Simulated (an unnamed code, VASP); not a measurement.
# BiBr5 in two plane-wave programs, part 2 of 3

One calculation is typed for both programs; each brings its own data sets and cutoff. How far apart do they land? The cell is generated by rule, not measured, and may not be a known phase. The cell is taken from a series of runs on this material, whose earlier steps may have relaxed or scaled it; both programs get it as it stands.

VASP 6.6.1 and the unnamed code.

So far: The structure; the unnamed code: zone-centre phonons, PBEsol.

## Step 3: VASP: zone-centre phonons, PBEsol

Level of this step: PBEsol; plane waves and PAW (Bi_d, Br); invented cell (VASP).

The same cell, functional, mesh and smearing now go to VASP, with its own data sets and cutoff.

Lines of VASP's logs that name or quote its potential files are left out.

Contents of INCAR:

```
SYSTEM = BiBr5
PREC = Accurate
ENCUT = 400
EDIFF = 1E-08
NELM = 100
ISMEAR = 1
SIGMA = 0.15
LREAL = .FALSE.
ALGO = Normal
GGA = PS
NBANDS = 31
LORBIT = 11
LWAVE = .FALSE.
LCHARG = .FALSE.
KPAR = 2
ISIF = 2
IBRION = 8
```

Contents of POSCAR:

```
BiBr5
1.0
   -4.0883993779      4.0883993779      2.9024144903
    4.0883993779     -4.0883993779      2.9024144903
    4.0883993779      4.0883993779     -2.9024144903
Bi Br
1 5
Direct
    0.0000000000      0.0000000000      0.0000000000
    0.0455731613      0.3283777693      0.3739509306
    0.3283777693      0.9544268387      0.2828046080
    0.9544268387      0.6716222307      0.6260490694
    0.6716222307      0.0455731613      0.7171953920
    0.5000000000      0.5000000000      0.0000000000
```

Contents of KPOINTS:

```
Automatic mesh
0
Gamma
6 6 6
0 0 0
```

Potentials, in the order of the species: Bi_d and Br (PBE family, release 64).

Launch:

```console
$ mpirun -np 2 vasp_std
```

The program printed:

```text
[banner, memory and clock lines left out]
running    2 mpi-ranks, on    1 nodes
 distrk:  each k-point on    1 cores,    2 groups
 distr:  one band on    1 cores,    1 groups

 POSCAR found type information on POSCAR BiBr
 POSCAR found :  2 types and       6 ions
|                                                                             |
|               ----> ADVICE to this user running VASP <----                  |
|                                                                             |
|     You enforced a specific xc type in the INCAR file but a different       |
|     [... a line on the potential file left out ...]
|     I HOPE YOU KNOW WHAT YOU ARE DOING!                                     |
|                                                                             |

 LDA part: xc-table for (Slater+PW92), standard interpolation
 POSCAR, INCAR and KPOINTS ok, starting setup
 FFT: planning ... GRIDC
 FFT: planning ... GRID_SOFT
 FFT: planning ... GRID
 WAVECAR not read
 entering main loop
       N       E                     dE             d eps       ncg     rms          rms(c)
DAV:   1     0.401692875654E+03    0.40169E+03   -0.19254E+04  2272   0.120E+03
DAV:   2     0.229479719016E+02   -0.37874E+03   -0.36974E+03  2879   0.300E+02
DAV:   3    -0.147288338478E+02   -0.37677E+02   -0.37131E+02  2708   0.110E+02
DAV:   4    -0.157138817718E+02   -0.98505E+00   -0.98118E+00  2636   0.234E+01
DAV:   5    -0.157480638096E+02   -0.34182E-01   -0.34177E-01  3327   0.370E+00    0.891E+00
DAV:   6    -0.148338416357E+02    0.91422E+00   -0.10171E+00  3226   0.909E+00    0.578E+00
DAV:   7    -0.147541763104E+02    0.79665E-01   -0.49568E-01  2996   0.360E+00    0.184E+00
DAV:   8    -0.147499729860E+02    0.42033E-02   -0.62072E-02  2890   0.204E+00    0.422E-01
DAV:   9    -0.147496663599E+02    0.30663E-03   -0.50228E-03  2795   0.507E-01    0.120E-01
DAV:  10    -0.147497238362E+02   -0.57476E-04   -0.51418E-04  2660   0.121E-01    0.467E-02
DAV:  11    -0.147497481983E+02   -0.24362E-04   -0.78154E-05  3188   0.492E-02    0.114E-02
DAV:  12    -0.147497544975E+02   -0.62992E-05   -0.11304E-05  2764   0.226E-02    0.405E-03
DAV:  13    -0.147497555979E+02   -0.11004E-05   -0.23861E-06  2830   0.115E-02    0.207E-03
DAV:  14    -0.147497556855E+02   -0.87574E-07   -0.28204E-07  2673   0.309E-03    0.106E-03
DAV:  15    -0.147497557078E+02   -0.22304E-07   -0.45669E-08  2854   0.123E-03    0.305E-04
DAV:  16    -0.147497557164E+02   -0.86220E-08   -0.95561E-09  1821   0.504E-04
   1 F= -.14749756E+02 E0= -.14751368E+02  d E =0.483562E-02
 Linear response reoptimize wavefunctions to high precision
DAV:   1    -0.147497557209E+02   -0.44779E-08   -0.18910E-09  1858   0.356E-04
DAV:   2    -0.147497557211E+02   -0.17917E-09   -0.42736E-10  1774   0.135E-04
DAV:   3    -0.147497557210E+02    0.11596E-09   -0.11403E-10  1725   0.766E-05
 Linear response DOF=           7
 Linear response progress:
  Degree of freedom:   1/  7
       N       E                     dE             d eps       ncg     rms          rms(c)
RMM:   1    -0.338181469917E+00   -0.33818E+00    0.31654E-01  5662   0.870E+00
RMM:   2    -0.343059301857E+00   -0.48778E-02   -0.22867E-02  7059   0.809E-01    0.170E-01
RMM:   3    -0.342465454111E+00    0.59385E-03   -0.15458E-03  8025   0.202E-01    0.134E-01
RMM:   4    -0.342053571717E+00    0.41188E-03   -0.11782E-04  8137   0.613E-02    0.629E-02
RMM:   5    -0.341710378231E+00    0.34319E-03   -0.38872E-05  7940   0.336E-02    0.649E-03
RMM:   6    -0.341762301957E+00   -0.51924E-04   -0.73979E-06  8700   0.115E-02    0.354E-03
RMM:   7    -0.341799989442E+00   -0.37687E-04   -0.20566E-06  7894   0.557E-03    0.574E-04
RMM:   8    -0.341801119202E+00   -0.11298E-05   -0.73711E-07  8801   0.237E-03    0.392E-04
RMM:   9    -0.341805121190E+00   -0.40020E-05   -0.36662E-07  8242   0.999E-04    0.118E-04
RMM:  10    -0.341806273094E+00   -0.11519E-05   -0.27780E-07  8752   0.435E-04    0.750E-05
RMM:  11    -0.341806233354E+00    0.39740E-07   -0.20000E-07  8734   0.213E-04    0.238E-05
RMM:  12    -0.341806552349E+00   -0.31899E-06   -0.56578E-08  8058   0.129E-04    0.714E-06
RMM:  13    -0.341806609713E+00   -0.57365E-07   -0.80047E-09  9062   0.796E-05    0.421E-06
RMM:  14    -0.341806591831E+00    0.17882E-07   -0.26464E-09  8898   0.568E-05    0.156E-06
RMM:  15    -0.341806592820E+00   -0.98848E-09   -0.96925E-09  8932   0.459E-05    0.608E-07
 first order change of Fermi-energy  -0.75496E-03
 force on displaced ion       1 direction 1 :  -7.001  -0.001  -0.000
 Linear response progress:
  Degree of freedom:   2/  7
       N       E                     dE             d eps       ncg     rms          rms(c)
RMM:   1    -0.334114912858E+00   -0.33411E+00    0.40438E-01  2980   0.901E+00
RMM:   2    -0.340222238725E+00   -0.61073E-02   -0.21898E-02  3686   0.769E-01    0.111E-01
RMM:   3    -0.339861031258E+00    0.36121E-03   -0.11745E-03  4122   0.180E-01    0.723E-02
RMM:   4    -0.339186782862E+00    0.67425E-03   -0.11015E-04  4139   0.616E-02    0.575E-03
RMM:   5    -0.339212696849E+00   -0.25914E-04   -0.13736E-05  4552   0.203E-02    0.370E-03
RMM:   6    -0.339243967245E+00   -0.31270E-04   -0.23385E-06  4249   0.764E-03    0.812E-04
RMM:   7    -0.339248052997E+00   -0.40858E-05   -0.12348E-06  4587   0.291E-03    0.415E-04
[...]
RMM:   9    -0.145805497099E+00    0.16344E-06    0.23719E-07  8308   0.692E-04    0.147E-04
RMM:  10    -0.145805414688E+00    0.82412E-07   -0.10019E-07  8142   0.286E-04    0.405E-05
RMM:  11    -0.145805569174E+00   -0.15449E-06   -0.17776E-07  8210   0.133E-04    0.105E-05
RMM:  12    -0.145805591850E+00   -0.22675E-07    0.23657E-08  8912   0.647E-05    0.495E-06
RMM:  13    -0.145805596765E+00   -0.49150E-08   -0.42971E-09  8599   0.443E-05    0.152E-06
 first order change of Fermi-energy   0.27614E+00
 force on displaced ion       2 direction 1 :  -4.795  -0.410  -0.000
 Linear response progress:
  Degree of freedom:   4/  7
       N       E                     dE             d eps       ncg     rms          rms(c)
RMM:   1    -0.149033043488E+00   -0.14903E+00    0.59134E-02  9460   0.144E+00
RMM:   2    -0.148326759773E+00    0.70628E-03   -0.22839E-03  6809   0.224E-01    0.576E-02
RMM:   3    -0.148309602161E+00    0.17158E-04   -0.22829E-04  8113   0.809E-02    0.321E-02
RMM:   4    -0.148327231567E+00   -0.17629E-04   -0.40439E-05  7838   0.312E-02    0.118E-02
RMM:   5    -0.148343276656E+00   -0.16045E-04   -0.40263E-06  7782   0.142E-02    0.411E-03
RMM:   6    -0.148352260432E+00   -0.89838E-05   -0.10010E-06  7774   0.551E-03    0.162E-03
RMM:   7    -0.148353893707E+00   -0.16333E-05   -0.17792E-07  7663   0.264E-03    0.583E-04
RMM:   8    -0.148352853830E+00    0.10399E-05   -0.20342E-08  7959   0.115E-03    0.234E-04
RMM:   9    -0.148351373640E+00    0.14802E-05    0.10857E-07  7274   0.581E-04    0.400E-05
RMM:  10    -0.148351404237E+00   -0.30597E-07   -0.26794E-07  9115   0.257E-04    0.209E-05
RMM:  11    -0.148351479576E+00   -0.75339E-07   -0.10889E-07  7808   0.120E-04    0.835E-06
RMM:  12    -0.148351490811E+00   -0.11234E-07    0.87253E-11  8169   0.676E-05    0.490E-06
RMM:  13    -0.148351484021E+00    0.67898E-08   -0.80837E-09  9107   0.481E-05    0.144E-06
 first order change of Fermi-energy   0.40355E-02
 force on displaced ion       2 direction 2 :  -0.412  -0.864  -0.000
 Linear response progress:
  Degree of freedom:   5/  7
       N       E                     dE             d eps       ncg     rms          rms(c)
RMM:   1    -0.147624021282E+00   -0.14762E+00    0.60232E-02 15013   0.143E+00
RMM:   2    -0.146837079871E+00    0.78694E-03   -0.32021E-03 11111   0.247E-01    0.459E-02
RMM:   3    -0.146811501231E+00    0.25579E-04   -0.29789E-04 13235   0.869E-02    0.249E-02
RMM:   4    -0.146830238619E+00   -0.18737E-04   -0.49330E-05 12333   0.350E-02    0.658E-03
RMM:   5    -0.146851131106E+00   -0.20892E-04   -0.35316E-06 13433   0.124E-02    0.257E-03
RMM:   6    -0.146859193420E+00   -0.80623E-05   -0.56299E-07 12092   0.455E-03    0.583E-04
RMM:   7    -0.146857333526E+00    0.18599E-05   -0.78632E-08 14215   0.179E-03    0.314E-04
RMM:   8    -0.146855821673E+00    0.15119E-05   -0.39851E-08 12266   0.834E-04    0.111E-04
RMM:   9    -0.146855343949E+00    0.47772E-06   -0.13610E-07 13017   0.413E-04    0.310E-05
RMM:  10    -0.146855496572E+00   -0.15262E-06   -0.66142E-08 13671   0.190E-04    0.100E-05
RMM:  11    -0.146855461569E+00    0.35003E-07    0.20960E-07 14350   0.938E-05    0.384E-06
RMM:  12    -0.146855459482E+00    0.20867E-08   -0.61678E-08 13799   0.582E-05    0.169E-06
 first order change of Fermi-energy   0.34676E-04
 force on displaced ion       2 direction 3 :   0.001   0.001  -1.010
 Linear response progress:
  Degree of freedom:   6/  7
       N       E                     dE             d eps       ncg     rms          rms(c)
RMM:   1    -0.150011939268E+00   -0.15001E+00    0.54733E-02  8714   0.127E+00
RMM:   2    -0.149290390960E+00    0.72155E-03   -0.33959E-03  7318   0.214E-01    0.410E-02
RMM:   3    -0.149416399821E+00   -0.12601E-03   -0.22320E-04  7926   0.585E-02    0.238E-02
RMM:   4    -0.149580676765E+00   -0.16428E-03   -0.27986E-05  7636   0.231E-02    0.440E-03
RMM:   5    -0.149598527892E+00   -0.17851E-04   -0.26092E-06  8124   0.804E-03    0.233E-03
RMM:   6    -0.149593808783E+00    0.47191E-05   -0.21408E-07  7689   0.231E-03    0.112E-03
RMM:   7    -0.149591329950E+00    0.24788E-05   -0.63938E-08  7076   0.133E-03    0.152E-04
RMM:   8    -0.149591692134E+00   -0.36218E-06   -0.72810E-09  8333   0.411E-04    0.893E-05
RMM:   9    -0.149591887482E+00   -0.19535E-06    0.10634E-07  7615   0.248E-04    0.322E-05
RMM:  10    -0.149591746521E+00    0.14096E-06    0.40812E-08  7980   0.114E-04    0.230E-05
RMM:  11    -0.149591719272E+00    0.27249E-07   -0.49624E-08  8159   0.658E-05    0.452E-06
RMM:  12    -0.149591738414E+00   -0.19143E-07   -0.88811E-08  8675   0.441E-05    0.215E-06
RMM:  13    -0.149591733969E+00    0.44455E-08    0.15456E-08  8710   0.345E-05    0.636E-07
 first order change of Fermi-energy   0.15139E-03
 force on displaced ion       6 direction 1 :  -0.226  -0.000  -0.000
 Linear response progress:
  Degree of freedom:   7/  7
       N       E                     dE             d eps       ncg     rms          rms(c)
RMM:   1    -0.148043558679E+00   -0.14804E+00    0.81231E-02  4730   0.134E+00
RMM:   2    -0.146951579057E+00    0.10920E-02   -0.36437E-03  3872   0.264E-01    0.128E-01
RMM:   3    -0.147372569256E+00   -0.42099E-03   -0.54378E-04  3725   0.101E-01    0.637E-02
RMM:   4    -0.147793115944E+00   -0.42055E-03   -0.19548E-04  3832   0.575E-02    0.141E-02
RMM:   5    -0.147804771530E+00   -0.11656E-04   -0.14038E-05  4132   0.207E-02    0.402E-03
RMM:   6    -0.147805439229E+00   -0.66770E-06   -0.14844E-06  4276   0.640E-03    0.229E-03
RMM:   7    -0.147804147841E+00    0.12914E-05   -0.22927E-07  4129   0.278E-03    0.465E-04
RMM:   8    -0.147806336528E+00   -0.21887E-05   -0.91900E-08  4321   0.909E-04    0.245E-04
RMM:   9    -0.147806661116E+00   -0.32459E-06    0.24393E-07  3812   0.346E-04    0.321E-05
RMM:  10    -0.147806624453E+00    0.36662E-07    0.21847E-07  4524   0.136E-04    0.163E-05
RMM:  11    -0.147806632647E+00   -0.81941E-08    0.16693E-07  4324   0.629E-05    0.366E-06
RMM:  12    -0.147806655502E+00   -0.22854E-07    0.13108E-07  4663   0.372E-05    0.206E-06
RMM:  13    -0.147806644110E+00    0.11392E-07    0.20005E-07  4303   0.293E-05    0.486E-07
RMM:  14    -0.147806644242E+00   -0.13230E-09    0.16211E-07  3405   0.265E-05    0.119E-07
RMM:  15    -0.147806644470E+00   -0.22812E-09    0.18008E-07  3070   0.255E-05    0.785E-08
 first order change of Fermi-energy   0.14350E-03
 force on displaced ion       6 direction 3 :  -0.000   0.000  -0.620
 Linear response finished
```

[end of part 2 of 3]

[Lines on the potential files, build, host, timing and source positions are cut from VASP's logs without a mark.]

[Logs are printed without paths, hosts, clocks, repeated set-up lines and the standing remarks that a program may print on its own settings, such as how far it seeks lower states.]

[Hosts, paths, dates, database ids (printed as entryN), source tags and the programs' standing remarks are cut or masked in the printed files.]
